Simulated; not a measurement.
# How fast states decay through MgHF

A new crystal, MgHF: structure, gap and complex bands. It is built by putting Mg for Ca, F for I in the CaHI structure of space group P4/nmm, with the volume rescaled by atomic radii. The parent structure comes from the Materials Project.

Calculated with an electronic-structure code; PBE DFT, plane waves, PAW files, in the first sound run; inputs show where later runs differ.

This is a report of a sequence of runs, with most program output left out.

The structure was built from a prototype and need not be the compound's stable phase.

### 1. Set-up

The structure is tetragonal, space group P4/nmm (No. 129). The conventional cell has a = 3.166 Å, b = 3.166 Å, c = 7.352 Å, α = 90.00°, β = 90.00°, γ = 90.00°. Nearest to Mg lie 4 H at 1.85 Å and 4 F at 2.56 Å. Nearest to H lie 4 Mg at 1.85 Å. F has 4 Mg at 2.56 Å nearest. It derives from CaHI. Mg for Ca, F for I in the CaHI structure of space group P4/nmm. Farther neighbours and most contacts between anions are not listed.

### 2. Relaxing the new crystal

The substituted atoms don't fit the parent's cell, so cell and atoms relax together. A small smearing keeps the run stable in case the gap closes on the way.

Input file input.yaml:

```yaml
crystal:
  lattice:
    - [3.1658136, 0.0, 0.0]
    - [0.0, 3.1658136, 0.0]
    - [0.0, 0.0, 7.3517478504]
  atoms:
    - { symbol: Mg, position: [0.0, 0.5, 0.13019281] }
    - { symbol: Mg, position: [0.5, 0.0, 0.86980719] }
    - { symbol: H, position: [0.5, 0.5, 0.0] }
    - { symbol: H, position: [0.0, 0.0, 0.0] }
    - { symbol: F, position: [0.0, 0.5, 0.69979029] }
    - { symbol: F, position: [0.5, 0.0, 0.30020971] }
kpoints:
  mp_grid: { grid: [8, 8, 4] }
scf:
  occupations: { method: gaussian, width: 0.03 }
hamiltonian:
  xc: pbe
output:
  forces: true
  stress: true
relax:
  f_tol: 0.02
  max_steps: 60
  cell: {}
```

Launch:

```bash
$ dft run input.yaml --threads 2 --pin off --max-ram 4096MiB --backend cpu --events-out ev --progress --plain --runs-dir out
```

The job ended after 35 s (2 threads of Arm Neoverse V2, shared host; peak memory 0.36 GiB).

Relaxation path:

```csv
step,energy less that of the first step (eV),largest force component (eV/Å),pressure (GPa),volume (Å³)
1,0.0000,3.2983,-3.57,73.68
2,-1.1005,0.2293,-3.43,70.96
3,-1.2798,0.2932,-1.86,63.97
4,-1.3056,0.0119,-0.66,62.87
5,-1.3219,0.1127,0.28,60.69
6,-1.3623,0.1546,0.98,57.48
7,-1.4323,0.3754,1.54,54.87
8,-1.5533,0.5462,2.78,52.39
9,-1.7148,0.6303,5.90,50.14
10,-1.8373,0.6120,8.79,50.77
11,-1.8141,0.4487,-6.57,59.36
12,-1.9343,0.2257,-0.39,54.55
13,-1.9504,0.1309,0.20,54.82
14,-1.9490,0.1307,0.01,55.34
15,-1.9515,0.0041,0.00,55.13
16*,-1.9532,0.0030,0.01,55.13
17,-1.9536,0.0200,0.13,55.18
18,-1.9534,0.0036,0.02,55.26
19*,-1.9539,0.0036,0.04,55.26
20,-1.9538,0.0003,0.00,55.31
21*,-1.9539,0.0003,0.00,55.31
```

Relaxation steps marked * repeat the geometry before them on a plane-wave basis chosen anew for their cell, so energy and pressure can jump there.

The run keeps the 16 symmetry operations that it works with, so distortions that break them were not tested.

```csv
cell as run,before,after,change
a (Å),3.166,3.313,+4.6 %
b (Å),3.166,3.313,+4.6 %
c (Å),7.352,5.040,-31.4 %
volume (Å³/atom),12.28,9.22,-24.9 %
```

The atoms that moved most (Å, as changes of fractional coordinates times the final cell):

```csv
atom,dx,dy,dz,length
Mg1,0.000,0.000,0.465,0.465
Mg2,0.000,0.000,-0.465,0.465
F6,0.000,0.000,0.429,0.429
F5,0.000,0.000,-0.429,0.429
```

The relaxed structure:

```xyz
6
Lattice="3.3126 0.0000 0.0000 0.0000 3.3126 0.0000 0.0000 0.0000 5.0402" Properties=species:S:1:pos:R:3 pbc="T T T"
Mg    0.0000    1.6563    1.1212
Mg    1.6563    0.0000    3.9190
H     1.6563    1.6563    0.0000
H     0.0000    0.0000    0.0000
F     0.0000    1.6563    3.0983
F     1.6563    0.0000    1.9419
```

Numbers from this step:

```
free energy  : -5500.3722 eV
Fermi energy : 7.301 eV
pressure     : 0.003781 GPa
```

The largest force component on a free atom ends at 3.0e-4 eV/Å.

### 3. Band edges

The energy window and the wavevectors of the next steps follow from the band edges, so these are searched first, off the mesh as well.

Input file input.yaml:

```yaml
crystal:
  lattice:
    - [3.3126062741, 0.0, 0.0]
    - [0.0, 3.3126062741, 0.0]
    - [0.0, 0.0, 5.0401751851]
  atoms:
    - { symbol: Mg, position: [0.0, 0.5, 0.2224445211] }
    - { symbol: Mg, position: [0.5, 0.0, 0.7775554789] }
    - { symbol: H, position: [0.5, 0.5, 0.0] }
    - { symbol: H, position: [0.0, 0.0, 0.0] }
    - { symbol: F, position: [0.0, 0.5, 0.6147248561] }
    - { symbol: F, position: [0.5, 0.0, 0.3852751439] }
kpoints:
  mp_grid: { grid: [8, 8, 4] }
  band_path: { path: [VBM, CBM], npoints: 30 }
scf:
  occupations: { method: fixed }
hamiltonian:
  xc: pbe
output:
  eigenvalues: true
  write_potential: true
  write_density: true
  volumetric_format: npy
  elf: true
```

Run time: 3.8 s. Hardware: 2 threads; peak memory 0.31 GiB; 6.7 s of CPU time.

This step gave:

```yaml
free_energy: -5500.3725 eV
fermi_energy: 6.575 eV
gap_on_the_k_mesh: 1.452 eV
gap_on_path: 1.452 eV, by band count; negative where bands overlap
direct_gap_on_path: 1.452 eV
edge_places_on_path: 0, 0 1/A along the path
```

Levels at VBM (eV): -5.74, -5.69, -5.69, -4.22, -4.22, -4.07, 0.00, 1.45, 7.63, 7.63.

ELF in the ac plane at fractional y = 0.000, with atoms of Mg and H and F within 0.2 Å of it. It is the smooth field of the valence electrons, not physical close to the nuclei.

Ten even steps from '0' (0.0) to '9' (1.0):
```
99998200000028999
99994000110004999
99971013333101799
99830134334310389
66300243223420036
22100243113420012
00000243223420000
00000024444200000
00000001221000000
00000000000000000
00000122332210000
00001467777641000
00013678888763100
00025787777875200
00036777557776300
00136786446876310
00036787557876300
00025788778875200
00013577887753100
21001256776521001
65200013333100025
99730000110000379
99973000000003799
99996200000026999
99998410000148999
99998410000148999
```
Columns run along a (3.3 Å), rows up along c (5.0 Å). Atoms in or near the plane, at fractional coordinates: Mg at (0.50, 0.78), H at (0.00, 0.00), F at (0.50, 0.39).

Valence density in the ac plane at fractional y = 0.000, with atoms of Mg and H and F within 0.2 Å of it. It is the smooth field of the valence electrons, not physical close to the nuclei.

Values in e/Å³, 21 rows by 14 columns, each cell a mean:
```
 1  1  0  0  0  0  0  0  0  0  0  0  1  1
 1  1  0  0  0  0  1  1  1  0  0  0  0  1
 0  0  0  0  0  2  6  8  5  1  0  0  0  0
 0  0  0  0  1  6 16 22 15  4  0  0  0  0
 0  0  0  0  1  7 20 27 18  5  0  0  0  0
 0  0  0  0  0  4 11 15 10  2  0  0  0  0
 0  0  0  0  0  1  3  4  3  1  0  0  0  0
 0  0  0  0  0  0  0  1  0  0  0  0  0  0
 0  0  0  0  0  0  0  0  0  0  0  0  0  0
 0  0  0  0  0  1  1  1  1  1  0  0  0  0
 0  0  0  0  1  2  3  4  3  1  0  0  0  0
 0  0  0  0  1  4  8 10  7  3  1  0  0  0
 0  0  0  0  1  5 10 13 10  4  1  0  0  0
 0  0  0  0  1  4  8 10  7  3  1  0  0  0
 0  0  0  0  1  2  3  4  3  1  0  0  0  0
 0  0  0  0  0  1  1  1  1  1  0  0  0  0
 0  0  0  0  0  0  0  0  0  0  0  0  0  0
 0  0  0  0  0  0  0  0  0  0  0  0  0  0
 1  0  0  0  0  0  0  0  0  0  0  0  0  0
 1  1  0  0  0  0  0  0  0  0  0  0  0  1
 2  1  1  0  0  0  0  0  0  0  0  0  1  1
```
Columns run along a (3.3 Å), rows up along c (5.0 Å). Atoms in or near the plane, at fractional coordinates: Mg at (0.50, 0.78), H at (0.00, 0.00), F at (0.50, 0.39).

Electrostatic potential energy in the ac plane at fractional y = 0.000, with atoms of Mg and H and F within 0.2 Å of it. With pseudopotentials it is smooth inside the atoms' cores, unlike the true potential.

Values in eV, 21 rows by 14 columns, each cell a mean:
```
-28 -13   3   6   4   1  -1  -2  -1   2   5   6   2 -16
 -1   3   5   4   0  -7 -16 -19 -15  -5   1   4   5   3
  7   7   5   2  -6 -24 -43 -49 -41 -20  -4   3   6   7
  8   7   5   0 -13 -42 -58 -60 -58 -35 -10   1   5   7
  8   7   4  -1 -16 -46 -60 -60 -60 -40 -12   0   5   7
  8   7   5   0 -10 -35 -54 -57 -53 -29  -7   1   5   7
  8   7   6   2  -3 -16 -30 -35 -28 -12  -2   3   6   8
  9   9   7   5   2  -3  -7  -9  -6  -1   2   5   7   9
 10   9   8   7   6   4   2   2   2   4   6   7   8   9
 10   9   9   9   8   5  -1  -4   0   6   8   9   9   9
 10  10  10   9   7  -8 -23 -27 -21  -4   8   9  10  10
 10   9   9  10   1 -24 -36 -39 -35 -19   4   9  10   9
  9   9   9  10  -4 -30 -39 -39 -39 -25   0   9   9   9
  9   9   9   9   1 -24 -35 -38 -34 -19   4   9   9   8
  8   8   9   9   8  -7 -21 -25 -20  -3   8   9   9   8
  8   8   9   9   9   7   2  -1   2   8   9   9   9   8
  8   8   9   9  10  10  10  10  10  10  10   9   9   8
  7   8   9   9  10  10  10  10  10  10  10   9   9   8
  2   5   8   9   9   9   9   9   9   9   9   9   8   4
-23  -9   5   8   9   8   8   8   8   8   9   8   4 -12
-45 -23   1   7   7   6   5   4   5   6   7   7  -1 -28
```
Columns run along a (3.3 Å; values clipped at the 3rd and 97th percentile), rows up along c (5.0 Å). Atoms in or near the plane, at fractional coordinates: Mg at (0.50, 0.78), H at (0.00, 0.00), F at (0.50, 0.39).

The searched edges give 1.45 eV, as on the mesh.

### 4. Complex bands

This step: PBE DFT, plane waves, PAW files; complex bands by layer matching along the plane's normal.

The same crystal is laid in a cell whose first two vectors span the (100) plane (indices of the standard conventional cell, whose axes can be ordered otherwise than in the bulk input). At fixed energy and wavevector in the plane the solver finds all kz, real and complex. A few wavevectors are listed, (0, 0), (0, -0.5) and (0.5, 0) in units of the plane's reciprocal vectors; the slowest state needn't be among them.

Input file input.yaml:

```yaml
crystal:
  lattice:
    - [3.312606274, 0.0, 0.0]
    - [0.0, 5.040175185, 0.0]
    - [0.0, 0.0, 3.312606274]
  atoms:
    - { symbol: Mg, position: [0.5, 0.2224445211, 0.0] }
    - { symbol: Mg, position: [0.0, 0.7775554789, 0.5] }
    - { symbol: H, position: [0.5, 0.0, 0.5] }
    - { symbol: H, position: [0.0, 0.0, 0.0] }
    - { symbol: F, position: [0.5, 0.6147248561, 0.0] }
    - { symbol: F, position: [0.0, 0.3852751439, 0.5] }
kpoints:
  mp_grid: { grid: [8, 6, 8] }
scf:
  occupations: { method: fixed }
hamiltonian:
  xc: pbe
output:
  eigenvalues: true
  transmission:
    leads: [[0, 0]]
    kpoints: [[0.0, 0.0], [0.0, -0.5], [0.5, 0.0]]
    e_range: [-1.0, 2.45]
    de: 0.09
```

Elapsed: 11 s, on 2 threads; peak memory 0.39 GiB.

Numbers from this step:

| Item | Value |
| --- | --- |
| level to which the leads are filled | 0.7260 eV from the Fermi level |
| decay constant at the filling level, zone centre | 0.3406 Å⁻¹ |
| decay constant at the filling level, slowest listed point | 0.2974 Å⁻¹ |

K parallel (0, 0); values up to 1.5 1/Å, a degenerate pair printed once or twice; energies at which all values exceed this have no row. Table of Im kz of the slowest decaying states by energy, zero at the highest filled level on the SCF mesh:

```csv
energy (eV),decay 1 (Å⁻¹),decay 2 (Å⁻¹),decay 3 (Å⁻¹),decay 4 (Å⁻¹)
-1.00,0.734,0.890,1.12,1.22
-0.82,0.732,0.886,1.13,1.20
-0.64,0.73,0.882,1.14,1.18
-0.46,0.727,0.877,1.15,1.16
-0.28,0.724,0.872,1.13,1.15
-0.10,0.720,0.866,1.11,1.16
-0.01,0.0998,0.718,0.863,1.10
0.17,0.192,0.713,0.856,1.07
0.35,0.252,0.708,0.848,1.05
0.53,0.299,0.702,0.838,1.02
0.71,0.341,0.695,0.827,0.997
0.89,0.378,0.688,0.814,0.970
1.07,0.415,0.680,0.796,0.945
1.25,0.451,0.671,0.774,0.920
1.43,0.491,0.661,0.742,0.896
1.52,0.514,0.656,0.721,0.885
1.70,0.592,0.642,0.646,0.865
1.88,0.614,0.634,0.846,1.18
2.06,0.609,0.621,0.829,1.18
2.24,0.601,0.607,0.813,1.18
2.42,0.592,0.593,0.796,1.18
```

K parallel (0, -0.5); values up to 1.5 1/Å, a degenerate pair printed once or twice; energies at which all values exceed this have no row. Im kz of the slowest decaying states against energy, zero at the highest filled level on the SCF mesh:

```csv
energy (eV),decay 1 (Å⁻¹),decay 2 (Å⁻¹),decay 3 (Å⁻¹),decay 4 (Å⁻¹)
-1.00,0.451,0.915,1.22,1.22
-0.73,0.440,0.913,1.19,1.23
-0.55,0.430,0.911,1.18,1.23
-0.28,0.411,0.908,1.15,1.24
-0.01,0.388,0.905,1.13,1.24
0.26,0.188,0.357,0.901,1.10
0.44,0.246,0.330,0.898,1.09
0.71,0.297,0.893,1.06,1.25
0.98,0.251,0.337,0.888,1.03
1.16,0.198,0.369,0.884,1.01
1.43,0.0544,0.409,0.878,0.979
1.70,0.444,0.871,0.946,1.24
1.97,0.477,0.864,0.91,1.24
2.15,0.499,0.859,0.884,1.24
2.42,0.533,0.841,0.851,1.23
```

K parallel (0, -0.5). The Re kz of states that move upwards, channel 1 by energy, zero at the highest filled level on the SCF mesh:

```csv
energy (eV),"Re kz of states that move upwards, channel 1 (Å⁻¹)"
-1.00,-0.393
-0.91,-0.372
-0.82,-0.351
-0.73,-0.330
-0.64,-0.307
-0.55,-0.283
-0.46,-0.257
-0.37,-0.230
-0.28,-0.199
-0.19,-0.163
-0.10,-0.117
-0.01,-0.0355
0.08,-
0.17,-
0.26,-
0.35,-
0.44,-
0.53,-
0.62,-
0.80,-
0.89,-
0.98,-
1.07,-
1.16,-
1.25,-
1.34,-
1.43,-
1.52,0.0981
1.61,0.150
1.70,0.189
1.79,0.222
1.88,0.251
1.97,0.278
2.06,0.303
2.15,0.327
2.24,0.349
2.33,0.371
2.42,0.392
```

K parallel (0.5, 0); values up to 1.5 1/Å, a degenerate pair printed once or twice; energies at which all values exceed this have no row. The Im kz of the slowest decaying states by energy, zero at the highest filled level on the SCF mesh:

```csv
energy (eV),decay 1 (Å⁻¹),decay 2 (Å⁻¹),decay 3 (Å⁻¹),decay 4 (Å⁻¹)
-1.00,0.444,0.913,1.23,1.41
-0.82,0.446,0.892,1.34,-
-0.73,0.446,0.885,1.34,-
-0.55,0.445,0.873,1.35,-
-0.46,0.444,0.868,1.36,-
-0.28,0.441,0.859,1.36,-
-0.19,0.439,0.855,1.37,-
-0.01,0.434,0.847,1.37,-
0.08,0.431,0.844,1.37,-
0.26,0.424,0.836,1.38,-
0.35,0.420,0.833,1.38,-
0.53,0.411,0.826,1.38,-
0.62,0.406,0.822,1.38,-
0.80,0.395,0.815,1.38,-
0.89,0.389,0.811,1.38,-
1.07,0.376,0.804,1.38,-
1.16,0.369,0.800,1.38,-
1.34,0.354,0.792,1.38,-
1.43,0.345,0.788,1.38,-
1.61,0.327,0.779,1.38,-
1.70,0.317,0.775,1.38,-
1.88,0.295,0.766,1.38,-
1.97,0.283,0.761,1.38,-
2.15,0.257,0.751,1.38,-
2.24,0.243,0.746,1.38,-
2.42,0.209,0.736,1.38,-
```

At the listed wavevectors the last open channel is at -0.01 eV and the next at +1.52 eV on the grid. At +0.71 eV, the grid energy nearest the filling level (the middle of the gap on the SCF mesh), the slowest state at the listed wavevectors decays with κ = 0.297 Å⁻¹, its amplitude falling by e over 3.4 Å. Through 1 nm of this crystal that state's transmission falls by exp(−2 × 0.297 Å⁻¹ × 10 Å) = 0.0026.

### 5. Summary of results

```
band gap                                         : 1.45 eV
least decay constant at mid-gap, normal to (100) : 0.297 Å⁻¹
```

What this shows: With PBE, the slowest decay at the wavevectors tried is κ = 0.297 Å⁻¹, normal to (100). Through such a film the transmission near mid-gap falls as exp(−2κd), a factor of ten every 3.9 Å. A free electron under a barrier of half the gap would need a mass of 0.46 mₑ to decay at this rate. The slowest decay isn't at the zone centre. The compound is made up by substitution; its stability against other phases and against distortions of the cell's symmetry was not tested. A semilocal functional narrows gaps, so real decay constants are likely larger.

[Logs are printed without paths, hosts, clocks, repeated set-up lines and the standing remarks that a program may print on its own settings, such as how far it seeks lower states.]

[Hosts, paths, dates, database ids (printed as entryN), source tags and the programs' standing remarks are cut or masked in the printed files.]

[New means built here by substitution; the compound itself may be known and measured.]
